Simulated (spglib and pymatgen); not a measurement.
**Nd(SeO$_{4}$)$_{3}$ in P6₃/m**

Space group P6₃/m (No. 176); a = 9.7006 Å, b = 9.7006 Å, c = 6.3207 Å, α = 90.00°, β = 90.00°, γ = 120.00°

```csv
atom,site,symmetry,x,y,z
Nd,2c,-6..,0.3333,0.6667,0.2500
Se,6h,m..,0.3905,0.2983,0.2500
O,6h,m..,0.0401,0.5474,0.2500
O,12i,1,0.4617,0.2509,0.0366
O,6h,m..,0.1932,0.1822,0.2500
```

Can this crystal be polar, piezoelectric or chiral, and how many independent tensor components has it?


```
Property                                                                                Value
------------------------  -------------------------------------------------------------------
Point group                                                                               6/m
Centre of inversion                                                                       yes
Chiral (Sohncke) group                                                                     no
Spontaneous polarisation                                                            forbidden
Dielectric tensor                                       2 independent; non-zero ε11, ε22, ε33
Piezoelectric tensor                                                                 all zero
Elastic tensor            5 independent; non-zero C11, C12, C13, C22, C23, C33, C44, C55, C66
```

(Cartesian frame: a along x, b in the xy plane; Voigt indices.)

Coordinates from mp-1198525 of the Materials Project (computed, not measured). (spglib and pymatgen; tolerance 0.01 Å.)
